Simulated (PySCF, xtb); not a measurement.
C₃H₄O₂, SMILES O=C/C=C\O. One conformer was computed; it need not be the lowest.

Harmonic wavenumbers (cm⁻¹) from GFN2-xTB (xtb) at its own minimum, in rising order: 252, 285, 370, 489, 782, 832, 834, 910, 971, 1034, 1120, 1199, 1290, 1359, 1396, 1566, 1684, 2826, 2853, 3036, 3143.

What does PBE-D3(BJ)/def2-SVP run with PySCF give at its own minimum? (The exact figures need the calculation; the answer reports its results.)

314, 329, 384, 536, 763, 871, 940, 991, 1020, 1073, 1129, 1266, 1315, 1346, 1453, 1636, 1655, 2338, 2924, 3068, 3169. Paired by order, the mean absolute difference is 66 cm⁻¹ and the zero-point energies are 40.4 and 40.8 kcal/mol.
